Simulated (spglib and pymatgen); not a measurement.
Space group Pna2₁ (No. 33); a = 7.784 Å, b = 7.160 Å, c = 8.949 Å, α = β = γ = 90.00°

```tsv
atom	site	symmetry	x	y	z
La	4a	1	0.0997	0.0233	0.4925
Yb	4a	1	0.4935	0.0011	0.2409
S	4a	1	0.3046	0.3175	0.3267
S	4a	1	0.1851	0.8143	0.1608
S	4a	1	0.0894	0.3118	0.9930
```

Q: Decompose the zone-centre vibrations into irreducible representations and say which are IR or Raman active.

A: Point group mm2, 20 atoms in the primitive cell, 60 modes. Γ = 15A1 + 15A2 + 15B1 + 15B2. Acoustic: A1 + B1 + B2. IR active: 14A1 + 14B1 + 14B2. Raman active: 14A1 + 15A2 + 14B1 + 14B2. Silent: none. (Labels as in phonopy's character tables, standard setting.)

The structure is the DFT-relaxed one (GGA, GGA+U or r2SCAN) of Materials Project entry mp-1188442. Analysis: spglib and pymatgen, 0.01 Å.
